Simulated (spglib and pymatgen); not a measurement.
ErZnRh in Pnma

Space group Pnma (No. 62); a = 6.8606 Å, b = 3.9544 Å, c = 8.0367 Å, α = β = γ = 90.00°

```tsv
atom	site	symmetry	x	y	z
Er	4c	.m.	0.0416	0.2500	0.8167
Zn	4c	.m.	0.1345	0.2500	0.4369
Rh	4c	.m.	0.2525	0.2500	0.1244
```

In the conventional cell, repeated periodically, the Rh atom at (0.2525, 0.2500, 0.1244) of the first cell is replaced by Sc; no atom relaxes.

Question: What space group results, and how do the sites split?

Answer: Monoclinic, point group m (order 2, from 8), Pearson symbol mP12. Sites in one of the equivalent settings:

Space group Pm (No. 6); a = 6.861 Å, b = 3.954 Å, c = 8.037 Å, α = 90.00°, β = 90.00°, γ = 90.00°

| atom | site | symmetry | x | y | z |
|---|---|---|---|---|---|
| Er | 1a | m | 0.5416 | 0.0000 | 0.6833 |
| Er | 1b | m | 0.4584 | 0.5000 | 0.3167 |
| Er | 1b | m | 0.9584 | 0.5000 | 0.1833 |
| Er | 1a | m | 0.0416 | 0.0000 | 0.8167 |
| Zn | 1a | m | 0.6345 | 0.0000 | 0.0631 |
| Zn | 1b | m | 0.3655 | 0.5000 | 0.9369 |
| Zn | 1b | m | 0.8655 | 0.5000 | 0.5631 |
| Zn | 1a | m | 0.1345 | 0.0000 | 0.4369 |
| Rh | 1a | m | 0.7525 | 0.0000 | 0.3756 |
| Rh | 1b | m | 0.2475 | 0.5000 | 0.6244 |
| Rh | 1b | m | 0.7475 | 0.5000 | 0.8756 |
| Sc | 1a | m | 0.2525 | 0.0000 | 0.1244 |

Coordinates from mp-1212903 of the Materials Project (computed, not measured). By spglib and pymatgen, symprec 0.01 Å.
